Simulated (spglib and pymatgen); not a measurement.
**CsK2BiCl6: one structure**

Space group C2/c (No. 15); a = 26.0666 Å, b = 7.9067 Å, c = 13.2585 Å, α = 90.00°, β = 99.03°, γ = 90.00°

| atom | site | symmetry | x | y | z |
|---|---|---|---|---|---|
| K | 8f | 1 | 0.3433 | 0.1868 | 0.3688 |
| K | 8f | 1 | 0.1620 | 0.1853 | 0.2995 |
| Cs | 8f | 1 | 0.4486 | 0.2368 | 0.0697 |
| Bi | 4c | -1 | 0.2500 | 0.2500 | 0.0000 |
| Bi | 4e | 2 | 0.0000 | 0.2219 | 0.2500 |
| Cl | 8f | 1 | 0.2502 | 0.3889 | 0.1921 |
| Cl | 8f | 1 | 0.0652 | 0.4572 | 0.1850 |
| Cl | 8f | 1 | 0.1726 | 0.0320 | 0.0265 |
| Cl | 8f | 1 | 0.3258 | 0.0236 | 0.0740 |
| Cl | 8f | 1 | 0.0643 | 0.0286 | 0.7005 |
| Cl | 8f | 1 | 0.0581 | 0.2341 | 0.4383 |

Primitive lattice vectors (Å):
```
13.0333  -3.9534   0.0000
13.0333   3.9534   0.0000
-2.0814   0.0000  13.0941
```

Question: Give the reciprocal lattice vectors (with 2π) and the volume of the Brillouin zone.

Answer: rows in 1/Å:
```
 0.2410  -0.7947   0.0383
 0.2410   0.7947   0.0383
 0.0000   0.0000   0.4798
```

Zone volume 0.1838 Å⁻³.

Question: How many irreducible k-points remain of a Γ-centred 6×6×4 mesh, with time reversal?

Answer: 47 of 144.

Coordinates from mp-571371 of the Materials Project (computed, not measured). Worked out with spglib and pymatgen to 0.01 Å.
